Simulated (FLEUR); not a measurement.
## Several settings converged on Re (P-3m1, 2 atoms in the cell)

```
Re
1.0
    1.37310    -2.37828     0.00000
    1.37310     2.37828     0.00000
    0.00000     0.00000     4.43770
Re
2
Direct
  0.33333   0.66667   0.26127
  0.66667   0.33333   0.75000
```

Base method: PBE, all-electron FLAPW (FLEUR), scalar-relativistic valence in FLEUR.

Base settings: Kmax = 4.3 1/bohr; GmaxXC = 17.2 1/bohr; xcFunctional = pbe; jspins = 1; l_soc = F; mode = hist; fermiSmearingEnergy = 0.00367493 Htr; mesh (inpgen div1-3) = 6 6 4; inpgen gamma flag = true; Gmax = 17.2 1/bohr.

Core times come from one kind of shared machine, to one figure; runs under 30 s give none.

**The k-point mesh at a smearing width of 0.02 eV**

In this ladder: fermiSmearingEnergy = 0.00073499 Htr. Moved along: kpt_gamma.

```tsv
kpt_div	free energy less the last step's (meV/atom)	largest difference of a force vector from the last step's (eV/Å)	core time / last (rough)
5 5 3	-20.72	0.290	–
6 6 3	-9.03	0.185	–
7 7 4	-4.50	0.436	0.2
10 10 6	0.51	0.002	0.2
15 15 8	-0.62	0.027	0.6
18 18 10	0.00	0.000	1
```

Coarsest kpt_div that holds the free energy within 5 meV/atom of the last step, with all finer ones: 7 7 4, at about 0.2 of the last step's time; the step before is off by 9.0 meV/atom.

Coarsest kpt_div that holds the forces within 0.02 eV/Å: not settled: the last two steps still differ by 0.027 eV/Å, over half the tolerance, so the ladder does not show it.

**The width of Fermi-Dirac smearing**

In this ladder: kpt_div = 10 10 7.

Narrow widths need finer meshes than wide ones, so the last steps can hold mesh noise.

```csv
fermiSmearingEnergy,free energy less the last step's (meV/atom),energy extrapolated to zero width less the last step's (meV/atom),core time / last (rough)
0.0367493 Htr,-1389.04,9.40,1
0.0183747 Htr,-331.69,7.43,1
0.0110248 Htr,-107.49,6.62,1
0.00367493 Htr,0.00,0.00,1
```

Widest fermiSmearingEnergy that holds the free energy within 5 meV/atom: not settled: the last two steps still differ by 110 meV/atom, over half the tolerance, so the ladder does not show it.

Widest fermiSmearingEnergy that holds the energy extrapolated to zero width within 2 meV/atom: not settled: the last two steps still differ by 6.6 meV/atom, over half the tolerance, so the ladder does not show it.

The extrapolation to zero width removes most of the smearing's effect on the energy.

On the base run: the starting cell has typed, rounded lattice constants, without a prior relaxation at this level. Its lattice was rescaled by up to half a per cent. One atom was moved a little off its site on purpose. Spin polarisation is off. Values depend on the basis (sphere radii, cutoffs, local orbitals), which need not be converged.
